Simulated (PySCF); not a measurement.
Gas-phase reaction: 4 (CH3)3SiCl → SiCl4 + 3 Si(CH3)4

Computed with PySCF and rigid-rotor harmonic-oscillator thermochemistry at 1 bar. † marks an energy on the PBE0/def2-TZVP geometry and frequencies; other levels use their own. MP2 freezes the core. 6-31G* has spherical d functions here. All species are closed-shell singlets. B3LYP is the form with VWN-RPA correlation. MP2 isn't extrapolated to the basis-set limit.

```
level               ΔH°(298 K), kJ
------------------  --------------
B3LYP/6-31G*                     …
HF/6-31G*                      122
HF/def2-TZVP†                    …
MP2/def2-TZVPP†                 84
PBE/def2-SVP                    82
PBE/def2-TZVP†                   …
PBE0/def2-TZVP                  85
r2SCAN/def2-TZVP†               84
LDA/def2-TZVP†                  80
ωB97M-V/def2-TZVP†               …
ωB97X-V/def2-TZVP†              87
```

What belongs in the gaps?


- B3LYP/6-31G*, ΔH°(298 K), kJ: 108
- HF/def2-TZVP†, ΔH°(298 K), kJ: 101
- PBE/def2-TZVP†, ΔH°(298 K), kJ: 79
- ωB97M-V/def2-TZVP†, ΔH°(298 K), kJ: 84
